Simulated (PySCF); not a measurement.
Series: H2E=E'H2. Gas-phase values, no solvent. One relaxed conformer stands for each flexible species; it need not be the lowest. Strings in code marks are SMILES.

The HOMO–LUMO gap from two functionals at the same geometries (CAM-B3LYP-D3(BJ)/def2-TZVP), both in PySCF: PBE-D3(BJ)/def2-TZVP and CAM-B3LYP-D3(BJ)/def2-TZVP. 

| species | PBE-D3(BJ)/def2-TZVP (eV) | CAM-B3LYP-D3(BJ)/def2-TZVP (eV) |
|---|---|---|
| `C=[SiH2]` | 3.64 | 7.72 |
| `[CH2]=[GeH2]` | 3.52 | 7.53 |
| `[SiH2]=[SiH2]` | 2.70 | 6.30 |
| `BN` | 6.61 | 11.42 |
| `[AlH2][NH2]` | 4.86 | 9.30 |
| `[GaH2][NH2]` | 4.61 | 9.00 |
| `C=[NH2+]` | 7.13 | 12.46 |
| `[CH2]=[SnH2]` | 2.95 | 6.66 |

Over these rows, drawn at random from the members with no instability flagged (it was tested for open shells, ions and some series alone), PBE minus CAM-B3LYP-D3(BJ): mean -4.30 eV, from -5.34 eV to -3.60 eV.
